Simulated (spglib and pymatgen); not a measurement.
# S in P2₁/c

Space group P2₁/c (No. 14); a = 10.8082 Å, b = 7.4097 Å, c = 16.0940 Å, α = γ = 90.00°, β = 129.58°

```tsv
atom	site	symmetry	x	y	z
S	4e	1	0.1490	0.4820	0.4370
S	4e	1	0.2838	0.9147	0.0904
S	4e	1	0.3522	0.4893	0.3360
S	4e	1	0.4906	0.0641	0.1883
S	4e	1	0.8330	0.4402	0.1486
S	4e	1	0.2307	0.2667	0.2416
S	4e	1	0.0401	0.2503	0.4312
S	4e	1	0.3331	0.0435	0.3420
S	4e	1	0.2017	0.0441	0.4834
```

Task: List all atoms of the conventional cell.

Result: 36 atoms, in fractional coordinates:

```
atom       x       y       z
----  ------  ------  ------
S     0.1490  0.0180  0.9370
S     0.1490  0.4820  0.4370
S     0.8510  0.5180  0.5630
S     0.8510  0.9820  0.0630
S     0.2838  0.5853  0.5904
S     0.2838  0.9147  0.0904
S     0.7162  0.0853  0.9096
S     0.7162  0.4147  0.4096
S     0.3522  0.0107  0.8360
S     0.3522  0.4893  0.3360
S     0.6478  0.5107  0.6640
S     0.6478  0.9893  0.1640
S     0.4906  0.0641  0.1883
S     0.4906  0.4359  0.6883
S     0.5094  0.5641  0.3117
S     0.5094  0.9359  0.8117
S     0.1670  0.5598  0.8514
S     0.1670  0.9402  0.3514
S     0.8330  0.0598  0.6486
S     0.8330  0.4402  0.1486
S     0.2307  0.2333  0.7416
S     0.2307  0.2667  0.2416
S     0.7693  0.7333  0.7584
S     0.7693  0.7667  0.2584
S     0.0401  0.2497  0.9312
S     0.0401  0.2503  0.4312
S     0.9599  0.7497  0.5688
S     0.9599  0.7503  0.0688
S     0.3331  0.0435  0.3420
S     0.3331  0.4565  0.8420
S     0.6669  0.5435  0.1580
S     0.6669  0.9565  0.6580
S     0.2017  0.0441  0.4834
S     0.2017  0.4559  0.9834
S     0.7983  0.5441  0.0166
S     0.7983  0.9559  0.5166
```

Coordinates from mp-557488 of the Materials Project (computed, not measured). Analysis: spglib and pymatgen, 0.01 Å.
